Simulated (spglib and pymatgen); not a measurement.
```cif
data_DyHo
_chemical_formula_sum 'Dy1 Ho1'
_space_group_name_H-M_alt 'P-6m2'
_space_group_IT_number 187
_space_group_name_Hall 'P -6 2'
_cell_length_a 3.58841
_cell_length_b 3.58841
_cell_length_c 5.75487
_cell_angle_alpha 90.000
_cell_angle_beta 90.000
_cell_angle_gamma 120.000
loop_
_atom_site_label
_atom_site_type_symbol
_atom_site_symmetry_multiplicity
_atom_site_Wyckoff_symbol
_atom_site_fract_x
_atom_site_fract_y
_atom_site_fract_z
_atom_site_occupancy
Dy1 Dy 1 f 0.66667 0.33333 0.50000 1
Ho1 Ho 1 c 0.33333 0.66667 0.00000 1
```

Do the factor-group analysis of the Γ-point phonons.

Point group -6m2, 2 atoms in the primitive cell, 6 modes. Γ = 2E' + 2A2''. Acoustic: E' + A2''. IR active: E' + A2''. Raman active: E'. Silent: none. (Labels as in phonopy's character tables, standard setting.)

Structure: Materials Project mp-1225502, relaxed with DFT. By spglib and pymatgen, symprec 0.01 Å.
